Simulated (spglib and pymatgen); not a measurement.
# LuCo3P2 structure problem

This cell was written in a non-standard basis with a shifted origin.

```
CELL_PARAMETERS angstrom
      0.94348   -13.34323     8.68268
     -7.48369     3.49003    -6.41264
      1.60038    -1.70654    -2.79645
ATOMIC_POSITIONS crystal
  Co 0.16544 0.86516 0.94008
  Co 0.16014 0.23766 0.94008
  Co 0.86384 0.89656 0.44008
  Co 0.85654 0.05626 0.94008
  Co 0.57794 0.39986 0.44008
  Co 0.87424 0.74096 0.94008
  Co 0.87424 0.40696 0.94008
  Co 0.57794 0.15546 0.44008
  Co 0.30004 0.70246 0.44008
  Co 0.43804 0.93506 0.94008
  Co 0.30004 0.29706 0.44008
  Co 0.02924 0.22896 0.44008
  Co 0.57264 0.77236 0.44008
  Co 0.43804 0.34046 0.94008
  Co 0.88154 0.58126 0.44008
  Co 0.86384 0.23056 0.44008
  Co 0.16014 0.48206 0.94008
  Co 0.70884 0.40856 0.94008
  Lu 0.07524 0.59406 0.44008
  Lu 0.34644 0.04616 0.44008
  Lu 0.66284 0.04346 0.94008
  Lu 0.07524 0.95586 0.44008
  Lu 0.66284 0.68166 0.94008
  Lu 0.39164 0.59136 0.94008
  P  0.25214 0.76466 0.94008
  P  0.76034 0.30606 0.44008
  P  0.48594 0.87286 0.44008
  P  0.97774 0.33146 0.94008
  P  0.25214 0.13906 0.94008
  P  0.21514 0.41486 0.44008
  P  0.52294 0.22266 0.94008
  P  0.48594 0.49846 0.44008
  P  0.75174 0.95146 0.44008
  P  0.98634 0.68606 0.94008
  P  0.76034 0.61406 0.44008
  P  0.97774 0.02346 0.94008
```

Question: What is the symmetry of this crystal? Give space group, standard cell and sites.

Answer: Orthorhombic, point group mmm, Pearson symbol oP36; the primitive cell holds 36 atoms. Sites, in one of the equivalent choices of origin:

Space group Pmmn, origin choice 1 (No. 59); a = 3.6460 Å, b = 10.4550 Å, c = 12.0421 Å, α = β = γ = 90.00°

```csv
atom,site,symmetry,x,y,z
Lu,2b,mm2,0.5000,0.0000,0.4774
Lu,4e,m..,0.5000,0.1809,0.2062
Co,2a,mm2,0.0000,0.0000,0.8398
Co,2a,mm2,0.0000,0.0000,0.2964
Co,2b,mm2,0.5000,0.0000,0.0125
Co,4e,m..,0.0000,0.1670,0.0052
Co,4e,m..,0.0000,0.2027,0.5690
Co,4e,m..,0.0000,0.3778,0.2911
P,2a,mm2,0.0000,0.0000,0.1173
P,2a,mm2,0.0000,0.0000,0.6539
P,4e,m..,0.0000,0.1872,0.3831
P,4e,m..,0.0000,0.3460,0.1087
```

Structure: Materials Project mp-1200073, relaxed with DFT. By spglib and pymatgen, symprec 0.01 Å.
